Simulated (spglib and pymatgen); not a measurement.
This cell was written in a non-standard basis with a shifted origin.

```
CELL_PARAMETERS angstrom
      4.21147    -2.55181    10.84713
      4.08727     4.08916     0.00000
      4.21274     5.62651    10.84713
ATOMIC_POSITIONS crystal
  S  0.33162 0.26946 0.19463
  S  0.83162 0.26946 0.69463
  S  0.29706 0.97640 0.02843
  S  0.79706 0.97640 0.52843
  Sn 0.83737 0.73084 0.72289
  Sn 0.29132 0.51502 0.00018
  Sn 0.33737 0.73084 0.22289
  Sn 0.79132 0.51502 0.50018
```

Task: What is the symmetry of this crystal? Give space group, standard cell and sites.

Result: Triclinic, point group -1, Pearson symbol aP4; the primitive cell holds 4 atoms. Sites, in one of the equivalent choices of origin:

Space group P-1 (No. 2); a = 4.0866 Å, b = 4.0892 Å, c = 10.9563 Å, α = 81.93°, β = 89.34°, γ = 89.99°

| atom | site | symmetry | x | y | z |
|---|---|---|---|---|---|
| Sn | 2i | 1 | 0.2577 | 0.3038 | 0.3656 |
| S | 2i | 1 | 0.2469 | 0.2124 | 0.6004 |

The structure is the DFT-relaxed one (GGA, GGA+U or r2SCAN) of Materials Project entry mp-727322. Analysis: spglib and pymatgen, 0.01 Å.
